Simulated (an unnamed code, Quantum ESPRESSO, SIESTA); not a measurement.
## Code comparison for ZrCu5 (P1, 6 atoms in the cell)

Self-consistent single point.

```xyz
6
Lattice="0.0000 3.4115 3.4115 3.4115 0.0000 3.4115 3.4115 3.4115 0.0000" Properties=species:S:1:pos:R:3 pbc="T T T"
Zr    -0.0511     0.0286     0.0549
Cu     5.1138     5.0893     5.0876
Cu     4.3506     2.4466     4.2519
Cu     2.5734     2.6489     2.6071
Cu     2.6390     4.2221     4.2340
Cu     4.1378     4.3281     2.5280
```

Shared settings, as the unnamed code writes them: kpoints.mp_grid.grid = 7 7 7; scf.occupations.method = gaussian; scf.occupations.width = 0.0037 Ry. Potentials and cutoffs stand in the table.

```csv
code,model,pressure (GPa),largest force (eV/Å),cutoff
SIESTA,"LDA PW92, numerical atomic orbitals DZP, PseudoDojo LDA standard norm-conserving potentials (rewritten from UPF to PSML)",-9.45,1.368,grid 300 Ry
unnamed code,"LDA (PW92), PAW files made with PBE",-5.74,1.389,30.9 Ry
Quantum ESPRESSO,"LDA (PZ), PSlibrary PAW (LDA) pseudopotentials",-5.93,1.411,55 Ry
```

Size of the force on each atom (eV/Å): Sizes of forces hide their directions.

```csv
code,Zr1,Cu2,Cu3,Cu4,Cu5,Cu6
SIESTA,0.507,0.228,1.368,1.319,1.228,1.368
unnamed code,0.551,0.163,1.377,1.389,1.340,1.330
Quantum ESPRESSO,0.557,0.165,1.391,1.411,1.363,1.347
```

On the unnamed code's run: spin polarisation is off.

The spread over the programs that give each value: pressure within 3.71 GPa; largest force within 0.043 eV/Å.

SIESTA uses small atom-centred bases, whose incompleteness enters pressures, forces and empty levels differently from a plane-wave cutoff. The unnamed code's pressure is given at a fixed set of plane waves, as the other plane-wave codes print theirs; with its correction for the finite basis it is -5.67 GPa. The same LDA comes in different parametrisations, which differ slightly. In the pressure, SIESTA (by 3.61) lies more than 1 GPa from the median of the plane-wave programs. In the force vectors, SIESTA (by 0.130) lies more than 0.08 eV/Å from the median of the plane-wave programs.

On the base mesh (4 4 4) the same programs gave: the unnamed code pressure -5.81 GPa; Quantum ESPRESSO pressure -6.00 GPa; SIESTA pressure -9.56 GPa.

The starting cell comes from a database of computed structures (which also holds hypothetical and non-ambient phases and stackings), without a prior relaxation at this level. Its atoms were displaced at random from the sites of space group no. 216.

Keys are those of the unnamed code.
